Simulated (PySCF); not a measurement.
Gas-phase reaction: 2 Al + 5 C2H6 = 2 AlH(CH3)2 + 2 C3H8

Energies from PySCF, thermal terms from the rigid-rotor harmonic-oscillator model, ideal gas at 1 bar. † marks an energy on the PBE0/def2-TZVP geometry and frequencies; other levels use their own. CCSD(T) freezes the core. 6-31G* has spherical d functions here. Open shells (unrestricted): Al (multiplicity 2, electronic degeneracy 6); the rest are closed-shell singlets. Spin-orbit splitting is ignored; it lowers the true energy and changes the entropy of Al. B3LYP is the form with VWN-RPA correlation. Methyl groups turn as free rotors in AlH(CH3)2. AlH(CH3)2: computed as isolated molecules; such fragments, hydroxides, amides, oligomers or adducts are transient or little studied in the gas. CCSD(T) isn't extrapolated to the basis-set limit; its ΔH°(298 K) is -386.6 kJ in def2-SVP and -430.1 kJ in def2-TZVPP. The harmonic model lacks anharmonicity and excited electronic states, which grow with temperature; levels with a mode under 35 cm⁻¹ are left out. Internal rotation in C2H6, C3H8 is treated as a harmonic vibration of one conformer, which makes the entropy rough.

ΔH° and ΔS° at 298 K: B3LYP/6-31G* -365 kJ, -310 J/K; CCSD(T)/def2-TZVPP† -430 kJ, -309 J/K; HF/6-31G* -274 kJ, -315 J/K; HF/def2-TZVP† -300 kJ, -309 J/K.

Question: With the heat capacities included, give log10 K (1 bar) at 500, 1200, 1800, 2000, 2500 K from B3LYP/6-31G*, CCSD(T)/def2-TZVPP†, HF/6-31G*, HF/def2-TZVP†.

Answer: 
```tsv
T (K)	B3LYP/6-31G*	CCSD(T)/def2-TZVPP†	HF/6-31G*	HF/def2-TZVP†
500	22.0	28.9	12.4	15.4
1200	0.6	3.6	-3.6	-2.1
1800	-4.2	-2.2	-7.1	-6.0
2000	-5.2	-3.4	-7.8	-6.7
2500	-6.9	-5.4	-9.0	-8.1
```
